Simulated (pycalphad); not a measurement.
Source of the numbers: pycalphad with the COST 507 light-alloy database (1999); pressure 1 atm. The data set is of 1999 and partly superseded. Amounts are mole fractions of atoms.

Question: Compare equilibrium and Scheil-Gulliver solidification of Al-0.48Zn-7.26Sn (at.%).

Answer: Both start at the liquidus, 896 K. In full equilibrium the last liquid goes at 499 K (range 397 K), and at 475 K the alloy holds fcc + bct (Sn). With no diffusion in the solid (Scheil-Gulliver, steps of 2 K) the liquid lasts to an invariant point at 471 K (range 425 K), where the last 0.02 of it freezes; the solid then holds fcc 0.93, bct (Sn) 0.07, hcp (Zn) under 0.01.

```tsv
last step ahead of the change, T (K)	liquid left there	liquid composition there (at.%)	solids forming below it
896	1.00	0.48 Zn, 7.3 Sn	fcc
496	0.07	3.0 Zn, 95.2 Sn	bct (Sn) + fcc
471	0.02	13.4 Zn, 85.4 Sn	bct (Sn) + fcc + hcp (Zn)
```
Solids once formed stay as they are in this model, so peritectic reactions do not proceed; the changes are located to one step.
